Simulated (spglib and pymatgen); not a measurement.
# Ta₂O₅ structure problem

Data:

```xyz
14
Lattice="3.8409 0.0000 0.0000 0.0000 13.0373 0.0000 0.0000 0.0000 3.8742" Properties=species:S:1:pos:R:3 pbc="T T T"
Ta     0.0000     1.9008     0.0880
Ta     0.0000    11.1365     0.0880
Ta     1.9204     4.6178     3.7862
Ta     1.9204     8.4195     3.7862
O      1.9204     2.4149     0.0080
O      1.9204    10.6224     0.0080
O      0.0000     4.1038     3.8662
O      0.0000     8.9336     3.8662
O      0.0000    11.0957     1.9667
O      0.0000     1.9416     1.9667
O      1.9204     8.4603     1.9074
O      1.9204     4.5770     1.9074
O      1.9204     6.5187     3.8548
O      0.0000     0.0000     0.0194
```

### Question
What is the symmetry of this crystal? Give space group, standard cell and sites.

### Answer
Orthorhombic, point group mmm, Pearson symbol oP14; the primitive cell holds 14 atoms. Sites, in one of the equivalent choices of origin:

Space group Pmmn, origin choice 1 (No. 59); a = 3.841 Å, b = 13.037 Å, c = 3.874 Å, α = β = γ = 90.00°

```json
[
 {"atom": "Ta", "site": "4e", "symmetry": "m..", "x": "0.0000", "y": "0.1458", "z": "0.0227"},
 {"atom": "O", "site": "4e", "symmetry": "m..", "x": "0.5000", "y": "0.1852", "z": "0.0021"},
 {"atom": "O", "site": "4e", "symmetry": "m..", "x": "0.0000", "y": "0.1489", "z": "0.5077"},
 {"atom": "O", "site": "2a", "symmetry": "mm2", "x": "0.0000", "y": "0.0000", "z": "0.0050"}
]
```

Coordinates from mp-1539317 of the Materials Project (computed, not measured). Worked out with spglib and pymatgen to 0.01 Å.
